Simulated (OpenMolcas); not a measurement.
Spin-orbit levels of [TmCl2]+

[TmCl2]+, a model complex in vacuum: linear, Tm–Cl 2.42 Å; shape imposed, not necessarily the one it adopts.

```xyz
3

Tm     0.0000     0.0000     0.0000
Cl     0.0000     0.0000     2.4180
Cl     0.0000     0.0000    -2.4180
```

Levels from state-averaged CASSCF(12,7) on the 4f orbitals, ANO-RCC-VDZP on Tm and ANO-RCC-VDZ on Cl, scalar-relativistic DKH2, RICD integrals (OpenMolcas), with spin-orbit coupling by RASSI and atomic mean-field integrals over 91 states.

```tsv
E (cm⁻¹)	states	J	spin-free parts
0.0	1	6	3H 99 %
14.3	2	6	3H 99 %
84.0	2	6	3H 99 %
272	2	6	3H 99 %
636	2	6	3H 99 %
1170	2	6	3H 99 %
1750	2	6	3H 99 %
7130	2	4	3F 50 %, 1G 34 %, 3H 16 %
7250	2	4	3F 59 %, 1G 32 %, 3H 10 %
7330	2	4	3F 50 %, 1G 34 %, 3H 16 %
```

Ligand-to-metal charge-transfer configurations lie outside the minimal active space. The geometry is a model, so the numbers describe that model and not a measured compound. CASSCF on this space leaves out dynamic correlation. Lower spins are CI roots on the orbitals of the highest spin (28 singlets).
